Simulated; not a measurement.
**P on Cu(100): change of the work function**

Aim: the work function of Cu(100) at several coverages of P (hollow site), and the dipole that each adsorbate carries.

Calculated with an electronic-structure code; plane-wave DFT, PBE, built-in PAW.

This is a report of a sequence of runs, with most program output left out.

## 1. Starting point

The cell holds 4 atoms: 4 Cu. Cell: a = 2.553 Å, b = 2.553 Å, c = 23.415 Å, α = 90.0°, β = 90.0°, γ = 90.0°. Vacuum lies along c.

## 2. The clean slab

The bare slab comes first, as the zero from which every change is counted. The two lowest layers are held at bulk places and the upper ones relax. The dipole correction removes the false field that a one-sided slab makes across the periodic vacuum, so each face gets a flat vacuum level of its own.

Contents of input.yaml:

```yaml
crystal:
  lattice:
    - [2.5526554801, 0.0, 0.0]
    - [0.0, 2.5526554801, 0.0]
    - [0.0, 0.0, 23.415]
  atoms:
    - { symbol: Cu, position: [0.5, 0.5, 0.3843689942] }
    - { symbol: Cu, position: [0.0, 0.0, 0.4614563314] }
    - { symbol: Cu, position: [0.5, 0.5, 0.5385436686] }
    - { symbol: Cu, position: [0.0, 0.0, 0.6156310058] }
kpoints:
  mp_grid: { grid: [12, 12, 1] }
hamiltonian:
  xc: pbe
scf:
  occupations: { method: fermi_dirac, width: 0.1 }
  convergence: { dr2_threshold: 1.0e-08 }
efield:
  axis: 3
  dipole_correction: true
  ramp_position: 0.97
  ramp_width: 0.06
relax:
  f_tol: 0.02
  max_steps: 60
  constraints: [{ sites: [0, 1] }]
output:
  write_potential: true
  write_density: true
  volumetric_format: npy
```

On the command line:

```
$ dft run input.yaml --threads 4 --pin off --max-ram 16384MiB --backend cpu --events-out ev --progress --plain --runs-dir out
```

Elapsed: 20 s, on 4 threads of Arm Neoverse V1, shared host; peak memory 0.5 GiB.

Relaxation path:

| step | energy less that of the first step (eV) | largest force component (eV/Å) |
| --- | --- | --- |
| 1 | 0.0000 | 0.2181 |
| 2 | -0.0019 | 0.1395 |
| 3 | -0.0033 | 0.0021 |

The run keeps the 8 symmetry operations that it works with, so distortions that break them were not tested.

The atoms that moved most (Å):

| atom | dx | dy | dz | length |
| --- | --- | --- | --- | --- |
| Cu3 | 0.000 | 0.000 | 0.031 | 0.031 |

Final coordinates:

```xyz
4
Lattice="2.5527 0.0000 0.0000 0.0000 2.5527 0.0000 0.0000 0.0000 23.4150" Properties=species:S:1:pos:R:3
Cu    1.2763    1.2763    9.0000
Cu    0.0000    0.0000   10.8050
Cu    1.2763    1.2763   12.6413
Cu    0.0000    0.0000   14.4180
```

Numbers from this step:

```
energy at zero smearing   : -26499.4726 eV
work function, upper face : 4.571 eV
dipole along the normal   : 4.05e-4 e·Å
```

Running mean over 1.805 Å of the planar mean; the ramp of the sawtooth is left out. The electron's electrostatic potential energy less the Fermi level by z:

| z (Å) | electron's electrostatic potential energy less the Fermi level (eV) |
| --- | --- |
| 3 | 4.58 |
| 4 | 4.58 |
| 5 | 4.58 |
| 6 | 4.54 |
| 7 | 4.10 |
| 8 | -1.44 |
| 9 | -8.30 |
| 10 | -8.72 |
| 11 | -8.72 |
| 12 | -8.55 |
| 13 | -8.94 |
| 14 | -8.80 |
| 15 | -5.53 |
| 16 | 3.08 |
| 17 | 4.46 |
| 18 | 4.56 |
| 19 | 4.57 |
| 20 | 4.57 |

The relaxation took 3 steps and lowered the energy by 0.0033 eV; the largest force on the free atoms ends at 0.0021 eV/Å.

The work function of the upper face is 4.57 eV.

## 3. Adsorbate added, k-mesh 4×4×1, coverage 0.111 ML

System of this step: Cu36P (P/Cu(100)). The cell holds 37 atoms: 36 Cu and 1 P. Its edges and angles: a = 7.658 Å, b = 7.658 Å, c = 25.092 Å, α = 90.0°, β = 90.0°, γ = 90.0°. Vacuum lies along c.

The clean slab as it ended is repeated in the plane and the adsorbate is set on one face; the cell's size fixes the coverage, and the k-mesh shrinks with it to keep the sampling density about even. Adsorbate and upper layers relax, since the dipole depends on the height.

Contents of input.yaml:

```yaml
crystal:
  lattice:
    - [7.6579664403, 0.0, 0.0]
    - [0.0, 7.6579664403, 0.0]
    - [0.0, 0.0, 25.0918696505]
  atoms:
    - { symbol: Cu, position: [0.1666666667, 0.1666666667, 0.3586819207] }
    - { symbol: Cu, position: [0.0, 0.0, 0.4306175726] }
    - { symbol: Cu, position: [0.1666666667, 0.1666666667, 0.503801833] }
    - { symbol: Cu, position: [0.0, 0.0, 0.5746072193] }
    - { symbol: Cu, position: [0.1666666667, 0.5, 0.3586819207] }
    - { symbol: Cu, position: [0.0, 0.3333333333, 0.4306175726] }
    - { symbol: Cu, position: [0.1666666667, 0.5, 0.503801833] }
    - { symbol: Cu, position: [0.0, 0.3333333333, 0.5746072193] }
[... 25 atom lines left out ...]
    - { symbol: Cu, position: [0.6666666667, 0.6666666667, 0.4306175726] }
    - { symbol: Cu, position: [0.8333333333, 0.8333333333, 0.503801833] }
    - { symbol: Cu, position: [0.6666666667, 0.6666666667, 0.5746072193] }
    - { symbol: P, position: [0.1666666667, 0.1666666667, 0.6413180793] }
kpoints:
  mp_grid: { grid: [4, 4, 1] }
hamiltonian:
  xc: pbe
scf:
  occupations: { method: fermi_dirac, width: 0.1 }
  convergence: { dr2_threshold: 1.0e-08 }
efield:
  axis: 3
  dipole_correction: true
  ramp_position: 0.97
  ramp_width: 0.06
relax:
  f_tol: 0.02
  max_steps: 60
  constraints:
    - { sites: [0, 1, 4, 5, 8, 9, 12, 13, 16, 17, 20, 21, 24, 25, 28, 29, 32, 33] }
output:
  write_potential: true
  write_density: true
  volumetric_format: npy
```

Run time: 18 min. Hardware: 4 threads; peak memory 11 GiB; 72 min of CPU time.

Step by step:

| step | energy less that of the first step (eV) | largest force component (eV/Å) |
| --- | --- | --- |
| 1 | 0.0000 | 2.2972 |
| 2 | -0.3220 | 1.3583 |
| 3 | -0.4853 | 0.1236 |
| 4 | -0.4928 | 0.0386 |
| 5 | -0.4933 | 0.0098 |

The run keeps the 8 symmetry operations that it works with, so distortions that break them were not tested.

The atoms that moved most (Å):

| atom | dx | dy | dz | length |
| --- | --- | --- | --- | --- |
| P37 | 0.000 | 0.000 | -0.343 | 0.343 |
| Cu20 | 0.042 | 0.042 | 0.067 | 0.090 |
| Cu16 | 0.042 | -0.042 | 0.067 | 0.090 |
| Cu8 | -0.042 | 0.042 | 0.067 | 0.090 |
| Cu4 | -0.042 | -0.042 | 0.067 | 0.090 |
| Cu28 | 0.000 | -0.006 | -0.023 | 0.024 |
| Cu12 | -0.006 | 0.000 | -0.023 | 0.024 |
| Cu24 | 0.006 | 0.000 | -0.023 | 0.024 |

The relaxed structure:

```cif
data_structure
_symmetry_space_group_name_H-M 'P 1'
_symmetry_Int_Tables_number 1
_cell_length_a 7.6580
_cell_length_b 7.6580
_cell_length_c 25.0919
_cell_angle_alpha 90.000
_cell_angle_beta 90.000
_cell_angle_gamma 90.000
_cell_volume 1471.50
loop_
_atom_site_label
_atom_site_type_symbol
_atom_site_fract_x
_atom_site_fract_y
_atom_site_fract_z
_atom_site_occupancy
Cu1 Cu 0.16667 0.16667 0.35868 1
Cu2 Cu 0.00000 0.00000 0.43062 1
Cu3 Cu 0.16667 0.16667 0.50331 1
Cu4 Cu 0.99448 0.99448 0.57727 1
Cu5 Cu 0.16667 0.50000 0.35868 1
Cu6 Cu 0.00000 0.33333 0.43062 1
Cu7 Cu 0.16667 0.49874 0.50380 1
Cu8 Cu 0.99448 0.33885 0.57727 1
Cu9 Cu 0.16667 0.83333 0.35868 1
Cu10 Cu 0.00000 0.66667 0.43062 1
Cu11 Cu 0.16667 0.83460 0.50380 1
Cu12 Cu 0.99917 0.66667 0.57368 1
Cu13 Cu 0.50000 0.16667 0.35868 1
Cu14 Cu 0.33333 0.00000 0.43062 1
Cu15 Cu 0.49874 0.16667 0.50380 1
Cu16 Cu 0.33885 0.99448 0.57727 1
Cu17 Cu 0.50000 0.50000 0.35868 1
Cu18 Cu 0.33333 0.33333 0.43062 1
Cu19 Cu 0.49943 0.49943 0.50365 1
Cu20 Cu 0.33885 0.33885 0.57727 1
Cu21 Cu 0.50000 0.83333 0.35868 1
Cu22 Cu 0.33333 0.66667 0.43062 1
Cu23 Cu 0.49943 0.83391 0.50365 1
Cu24 Cu 0.33417 0.66667 0.57368 1
Cu25 Cu 0.83333 0.16667 0.35868 1
Cu26 Cu 0.66667 0.00000 0.43062 1
Cu27 Cu 0.83460 0.16667 0.50380 1
Cu28 Cu 0.66667 0.99917 0.57368 1
Cu29 Cu 0.83333 0.50000 0.35868 1
Cu30 Cu 0.66667 0.33333 0.43062 1
Cu31 Cu 0.83391 0.49943 0.50365 1
Cu32 Cu 0.66667 0.33417 0.57368 1
Cu33 Cu 0.83333 0.83333 0.35868 1
Cu34 Cu 0.66667 0.66667 0.43062 1
Cu35 Cu 0.83391 0.83391 0.50365 1
Cu36 Cu 0.66667 0.66667 0.57411 1
P37 P 0.16667 0.16667 0.62766 1
```

This step gave:

```yaml
energy_at_zero_smearing: -239251.9576 eV
work_function_upper_face: 4.898 eV
work_function_lower_face: 4.536 eV
dipole_along_the_normal: -0.1173 e·Å
step_between_the_vacuum_levels: 0.3619 eV
```

Running mean over 1.805 Å of the planar mean; the ramp of the sawtooth is left out. Electron's electrostatic potential energy less the Fermi level against z:

z (Å), electron's electrostatic potential energy less the Fermi level (eV) and a bar from the least value:
```
      3.5       4.54 #############################
      4.0       4.54 #############################
      4.5       4.54 #############################
      5.0       4.53 #############################
      5.5       4.53 #############################
      6.0       4.50 #############################
      6.5       4.40 #############################
      7.0       4.06 ############################
      7.5       2.67 #########################
      8.0      -1.46 ################
      8.5      -6.22 ######
      9.0      -8.31 #
      9.5      -8.64 
     10.0      -8.73 
     10.5      -8.79 
     11.0      -8.74 
     11.5      -8.56 #
     12.0      -8.56 #
     12.5      -8.74 
     13.0      -8.83 
     13.5      -8.82 
     14.0      -8.77 
     14.5      -8.60 
     15.0      -6.62 #####
     15.5      -2.13 ###############
     16.0       1.72 #######################
     16.5       3.36 ###########################
     17.0       4.31 #############################
     17.5       4.74 ##############################
     18.0       4.86 ##############################
     18.5       4.89 ##############################
     19.0       4.90 ##############################
     19.5       4.90 ##############################
     20.0       4.90 ##############################
     20.5       4.90 ##############################
     21.0       4.90 ##############################
     21.5       4.90 ##############################
     22.0       4.90 ##############################
```

The relaxation took 5 steps and lowered the energy by 0.49 eV; the largest force on the free atoms ends at 0.0098 eV/Å.

The covered face has 4.90 eV, +0.33 eV against the clean one; the bare back face has moved by -0.05 eV, a measure of how thin the slab is.

## 4. Adsorbate added, k-mesh 6×6×1, coverage 0.25 ML

System of this step: Cu16P (P/Cu(100)). The cell holds 17 atoms: 16 Cu and 1 P. Its edges and angles: a = 5.105 Å, b = 5.105 Å, c = 25.092 Å, α = 90.0°, β = 90.0°, γ = 90.0°. Vacuum lies along c.

Another coverage, to see how the dipoles act on each other as their distance changes.

Contents of input.yaml:

```yaml
crystal:
  lattice:
    - [5.1053109602, 0.0, 0.0]
    - [0.0, 5.1053109602, 0.0]
    - [0.0, 0.0, 25.0918696505]
  atoms:
    - { symbol: Cu, position: [0.25, 0.25, 0.3586819207] }
    - { symbol: Cu, position: [0.0, 0.0, 0.4306175726] }
    - { symbol: Cu, position: [0.25, 0.25, 0.503801833] }
    - { symbol: Cu, position: [0.0, 0.0, 0.5746072193] }
    - { symbol: Cu, position: [0.25, 0.75, 0.3586819207] }
    - { symbol: Cu, position: [0.0, 0.5, 0.4306175726] }
    - { symbol: Cu, position: [0.25, 0.75, 0.503801833] }
    - { symbol: Cu, position: [0.0, 0.5, 0.5746072193] }
    - { symbol: Cu, position: [0.75, 0.25, 0.3586819207] }
    - { symbol: Cu, position: [0.5, 0.0, 0.4306175726] }
    - { symbol: Cu, position: [0.75, 0.25, 0.503801833] }
    - { symbol: Cu, position: [0.5, 0.0, 0.5746072193] }
    - { symbol: Cu, position: [0.75, 0.75, 0.3586819207] }
    - { symbol: Cu, position: [0.5, 0.5, 0.4306175726] }
    - { symbol: Cu, position: [0.75, 0.75, 0.503801833] }
    - { symbol: Cu, position: [0.5, 0.5, 0.5746072193] }
    - { symbol: P, position: [0.25, 0.25, 0.6413180793] }
kpoints:
  mp_grid: { grid: [6, 6, 1] }
hamiltonian:
  xc: pbe
scf:
  occupations: { method: fermi_dirac, width: 0.1 }
  convergence: { dr2_threshold: 1.0e-08 }
efield:
  axis: 3
  dipole_correction: true
  ramp_position: 0.97
  ramp_width: 0.06
relax:
  f_tol: 0.02
  max_steps: 60
  constraints: [{ sites: [0, 1, 4, 5, 8, 9, 12, 13] }]
output:
  dos: { projected: true, e_range: [-8, 4] }
  write_potential: true
  write_density: true
  volumetric_format: npy
  elf: true
```

The job ended after 5 min (4 threads; peak memory 3.1 GiB).

Relaxation path:

| step | energy less that of the first step (eV) | largest force component (eV/Å) |
| --- | --- | --- |
| 1 | 0.0000 | 2.4445 |
| 2 | -0.3500 | 1.4370 |
| 3 | -0.4631 | 0.7734 |
| 4 | -0.5166 | 0.2262 |
| 5 | -0.5192 | 0.0923 |
| 6 | -0.5210 | 0.0030 |

The run keeps the 8 symmetry operations that it works with, so distortions that break them were not tested.

The atoms that moved most (Å):

| atom | dx | dy | dz | length |
| --- | --- | --- | --- | --- |
| P17 | 0.000 | 0.000 | -0.370 | 0.370 |
| Cu16 | 0.035 | 0.035 | 0.043 | 0.066 |
| Cu12 | 0.035 | -0.035 | 0.043 | 0.066 |
| Cu8 | -0.035 | 0.035 | 0.043 | 0.066 |
| Cu4 | -0.035 | -0.035 | 0.043 | 0.066 |
| Cu3 | 0.000 | 0.000 | -0.018 | 0.018 |
| Cu15 | 0.000 | 0.000 | 0.011 | 0.011 |
| Cu11 | 0.000 | 0.000 | -0.010 | 0.010 |

Final coordinates:

```cif
data_structure
_symmetry_space_group_name_H-M 'P 1'
_symmetry_Int_Tables_number 1
_cell_length_a 5.1053
_cell_length_b 5.1053
_cell_length_c 25.0919
_cell_angle_alpha 90.000
_cell_angle_beta 90.000
_cell_angle_gamma 90.000
_cell_volume 654.00
loop_
_atom_site_label
_atom_site_type_symbol
_atom_site_fract_x
_atom_site_fract_y
_atom_site_fract_z
_atom_site_occupancy
Cu1 Cu 0.25000 0.25000 0.35868 1
Cu2 Cu 0.00000 0.00000 0.43062 1
Cu3 Cu 0.25000 0.25000 0.50309 1
Cu4 Cu 0.99308 0.99308 0.57632 1
Cu5 Cu 0.25000 0.75000 0.35868 1
Cu6 Cu 0.00000 0.50000 0.43062 1
Cu7 Cu 0.25000 0.75000 0.50339 1
Cu8 Cu 0.99308 0.50692 0.57632 1
Cu9 Cu 0.75000 0.25000 0.35868 1
Cu10 Cu 0.50000 0.00000 0.43062 1
Cu11 Cu 0.75000 0.25000 0.50339 1
Cu12 Cu 0.50692 0.99308 0.57632 1
Cu13 Cu 0.75000 0.75000 0.35868 1
Cu14 Cu 0.50000 0.50000 0.43062 1
Cu15 Cu 0.75000 0.75000 0.50424 1
Cu16 Cu 0.50692 0.50692 0.57632 1
P17 P 0.25000 0.25000 0.62655 1
```

Numbers from this step:

* energy at zero smearing: -106754.6326 eV
* work function, upper face: 5.196 eV
* work function, lower face: 4.479 eV
* dipole along the normal: -0.1033 e·Å
* step between the vacuum levels: 0.7173 eV

The density of states has structure finer than the step of the table below, so its rows give means over 0.25 eV, whole bins alone (the curve runs from -8 to 1.98 eV). Peaks (eV: height): -2.950: 110, -2.890: 99.2, -2.830: 104, -2.770: 85.0, -2.590: 72.6, -2.230: 71.9, -1.860: 75.8.

Table of density of states by energy, zero at the Fermi level; means over each step:

| energy (eV) | density of states (states/eV a cell) |
| --- | --- |
| -7.75 | 1.31 |
| -7.50 | 1.40 |
| -7.25 | 0.979 |
| -7.00 | 1.35 |
| -6.75 | 3.14 |
| -6.50 | 3.28 |
| -6.25 | 2.94 |
| -6.00 | 3.06 |
| -5.75 | 3.15 |
| -5.50 | 5.21 |
| -5.25 | 5.00 |
| -5.00 | 9.54 |
| -4.75 | 14.7 |
| -4.50 | 20.2 |
| -4.25 | 23.8 |
| -4.00 | 36.2 |
| -3.75 | 39.4 |
| -3.50 | 35.9 |
| -3.25 | 41.9 |
| -3.00 | 60.3 |
| -2.75 | 58.6 |
| -2.50 | 57.4 |
| -2.25 | 63.7 |
| -2.00 | 61.9 |
| -1.75 | 70.1 |
| -1.50 | 45.6 |
| -1.25 | 10.5 |
| -1.00 | 9.11 |
| -0.75 | 6.04 |
| -0.50 | 9.28 |
| -0.25 | 4.91 |
| 0.00 | 5.15 |
| 0.25 | 6.79 |
| 0.50 | 6.13 |
| 0.75 | 5.07 |
| 1.00 | 3.77 |
| 1.25 | 4.64 |
| 1.50 | 7.05 |
| 1.75 | 4.59 |

Projected DOS per atom over height of the atomic layer and energy from the Fermi level. Layers: Cu4 Cu4 Cu4 Cu4 P from below.

Ten even steps from '_' (0.02 states/eV) to '@' (5.73 states/eV), each cell a mean:
```
__________
__________
__________
________..
__________
________::
________..
++----....
@@**##++__
%%++++##__
++++++##..
--==++++..
::==--==..
..==--::..
__::::....
____..____
__________
__________
__________
__________
__________
__________
```
Columns: height of the atomic layer (Å) from 9 to 15.7 (not evenly spaced); rows upwards: energy from the Fermi level (eV) from -7.96 to 1.95.

Electrostatic potential energy in the ca plane at fractional y = 0.250, with atoms of Cu and P within 0.2 Å of it. With pseudopotentials it is smooth inside the atoms' cores, unlike the true potential.

Values in eV, 8 rows by 16 columns, each cell a mean:
```
  6  -3  -9   2   2 -10  -3   3   4   6   7   7   7   7   7   7
  5 -26 -40   2   1 -43 -22   4   6   7   7   7   7   7   7   7
  5 -20 -33   2   2 -36 -17   4   5   7   7   7   7   7   7   7
  6   1  -2   2   2  -2   1   2   4   6   7   7   7   7   7   7
  6  -4  -9   2   2 -10  -3   2 -10  -4   6   7   7   7   7   7
  5 -26 -40   2   1 -43 -22   1 -41 -29   5   7   7   7   7   7
  5 -20 -33   2   2 -36 -17   2 -34 -23   5   7   7   7   7   7
  6   1  -2   2   2  -2   1   2  -2   1   6   7   7   7   7   7
```
Columns run along c (16.0 Å, from fractional 0.28 to 0.92 of the cell; values clipped at the 3rd and 97th percentile), rows up along a (5.1 Å). Atoms in or near the plane, at fractional coordinates: Cu at (0.36, 0.25), Cu at (0.50, 0.25), Cu at (0.36, 0.75), Cu at (0.50, 0.75), P at (0.63, 0.25).

Valence density in the ca plane at fractional y = 0.250, with atoms of Cu and P within 0.2 Å of it. It is the smooth field of the valence electrons, not physical close to the nuclei.

Ten steps, logarithmic in the rise over the least value, from '0' (0 e/Å³) to '9' (40 e/Å³), each cell a mean:
```
00001111001100111100000000000000000000000000
00012442100001344210000000000000000000000000
00025985100002598510000000000000000000000000
00026995100002699510000000000000000000000000
00014763100001476310000000000000000000000000
00001221100001122110000000000000000000000000
00000111001100111000111000000000000000000000
00001111001100111100111111000000000000000000
00012442100001344210111221100000000000000000
00025985100002698410011111110000000000000000
00026995100002699510011101210000000000000000
00014763100001476310011211100000000000000000
00001221100001122100111111100000000000000000
00000111001100111000111110000000000000000000
```
Columns run along c (16.0 Å, from fractional 0.28 to 0.92 of the cell), rows up along a (5.1 Å). Atoms in or near the plane, at fractional coordinates: Cu at (0.36, 0.25), Cu at (0.50, 0.25), Cu at (0.36, 0.75), Cu at (0.50, 0.75), P at (0.63, 0.25).

ELF in the ca plane at fractional y = 0.250, with atoms of Cu and P within 0.2 Å of it. It is the smooth field of the valence electrons, not physical close to the nuclei.

Values, 8 rows by 16 columns, each cell a mean:
```
0.13 0.19 0.20 0.23 0.24 0.20 0.20 0.23 0.29 0.28 0.10 0.01 0.00 0.00 0.00 0.00
0.11 0.29 0.45 0.20 0.21 0.48 0.26 0.22 0.14 0.04 0.01 0.00 0.00 0.00 0.00 0.00
0.12 0.24 0.34 0.21 0.22 0.36 0.22 0.23 0.16 0.07 0.02 0.00 0.00 0.00 0.00 0.00
0.13 0.21 0.22 0.24 0.25 0.21 0.22 0.23 0.38 0.43 0.19 0.02 0.00 0.00 0.00 0.00
0.11 0.18 0.20 0.23 0.25 0.19 0.20 0.31 0.69 0.81 0.55 0.10 0.00 0.00 0.00 0.00
0.10 0.29 0.45 0.21 0.21 0.48 0.25 0.35 0.31 0.67 0.74 0.17 0.01 0.00 0.00 0.00
0.10 0.24 0.34 0.21 0.22 0.36 0.21 0.35 0.46 0.74 0.70 0.15 0.01 0.00 0.00 0.00
0.12 0.20 0.22 0.24 0.25 0.21 0.22 0.28 0.64 0.75 0.45 0.07 0.00 0.00 0.00 0.00
```
Columns run along c (16.0 Å, from fractional 0.28 to 0.92 of the cell), rows up along a (5.1 Å). Atoms in or near the plane, at fractional coordinates: Cu at (0.36, 0.25), Cu at (0.50, 0.25), Cu at (0.36, 0.75), Cu at (0.50, 0.75), P at (0.63, 0.25).

The relaxation took 6 steps and lowered the energy by 0.52 eV; the largest force on the free atoms ends at 0.0030 eV/Å.

By hand: a sheet of dipoles makes a step −p/(ε₀A) in the electron's potential. With e/ε₀ = 180.95 V·Å, p = -0.1033 e·Å and A = 26.06 Å², that is −180.95 × (-0.1033) / 26.06 = +0.717 eV, and the two vacuum levels of the run differ by +0.717 eV.

The covered face has 5.20 eV, +0.63 eV against the clean one; the bare back face has moved by -0.10 eV, a measure of how thin the slab is.

(Continued in part 2 of 2.)

[Logs are printed without paths, hosts, clocks, repeated set-up lines and the standing remarks that a program may print on its own settings, such as how far it seeks lower states.]

[Hosts, paths, dates, database ids (printed as entryN), source tags and the programs' standing remarks are cut or masked in the printed files.]

[Maps of the electrostatic potential energy from the program leave out the sawtooth potential of an applied field or a dipole correction, so their vacuum need not be flat; planar profiles and work functions include it.]
